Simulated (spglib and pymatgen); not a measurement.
**Nd6Ge3Se14 in P3**

Space group P3 (No. 143); a = 10.668 Å, b = 10.668 Å, c = 6.083 Å, α = 90.00°, β = 90.00°, γ = 120.00°

```tsv
atom	site	symmetry	x	y	z
Nd	3d	1	0.2287	0.3570	0.2447
Nd	3d	1	0.3583	0.1292	0.7508
Ge	1b	3..	0.3333	0.6667	0.8280
Ge	1c	3..	0.6667	0.3333	0.3363
Ge	1a	3..	0.0000	0.0000	0.4827
Se	1b	3..	0.3333	0.6667	0.4465
Se	1c	3..	0.6667	0.3333	0.9541
Se	3d	1	0.1013	0.5177	0.9872
Se	3d	1	0.5838	0.1011	0.4931
Se	3d	1	0.1610	0.2546	0.7218
Se	3d	1	0.2570	0.0917	0.2320
```

Task: Expand the sites to the full conventional cell.

Result: 23 atoms, in fractional coordinates:

```json
[
 {"atom": "Nd", "x": "0.1283", "y": "0.7713", "z": "0.2447"},
 {"atom": "Nd", "x": "0.2287", "y": "0.3570", "z": "0.2447"},
 {"atom": "Nd", "x": "0.6430", "y": "0.8717", "z": "0.2447"},
 {"atom": "Nd", "x": "0.3583", "y": "0.1292", "z": "0.7508"},
 {"atom": "Nd", "x": "0.7709", "y": "0.6417", "z": "0.7508"},
 {"atom": "Nd", "x": "0.8708", "y": "0.2291", "z": "0.7508"},
 {"atom": "Ge", "x": "0.3333", "y": "0.6667", "z": "0.8280"},
 {"atom": "Ge", "x": "0.6667", "y": "0.3333", "z": "0.3363"},
 {"atom": "Ge", "x": "0.0000", "y": "0.0000", "z": "0.4827"},
 {"atom": "Se", "x": "0.3333", "y": "0.6667", "z": "0.4465"},
 {"atom": "Se", "x": "0.6667", "y": "0.3333", "z": "0.9541"},
 {"atom": "Se", "x": "0.1013", "y": "0.5177", "z": "0.9872"},
 {"atom": "Se", "x": "0.4164", "y": "0.8987", "z": "0.9872"},
 {"atom": "Se", "x": "0.4823", "y": "0.5836", "z": "0.9872"},
 {"atom": "Se", "x": "0.5173", "y": "0.4162", "z": "0.4931"},
 {"atom": "Se", "x": "0.5838", "y": "0.1011", "z": "0.4931"},
 {"atom": "Se", "x": "0.8989", "y": "0.4827", "z": "0.4931"},
 {"atom": "Se", "x": "0.0936", "y": "0.8390", "z": "0.7218"},
 {"atom": "Se", "x": "0.1610", "y": "0.2546", "z": "0.7218"},
 {"atom": "Se", "x": "0.7454", "y": "0.9064", "z": "0.7218"},
 {"atom": "Se", "x": "0.2570", "y": "0.0917", "z": "0.2320"},
 {"atom": "Se", "x": "0.8347", "y": "0.7430", "z": "0.2320"},
 {"atom": "Se", "x": "0.9083", "y": "0.1653", "z": "0.2320"}
]
```

Coordinates from mp-1220273 of the Materials Project (computed, not measured). By spglib and pymatgen, symprec 0.01 Å.
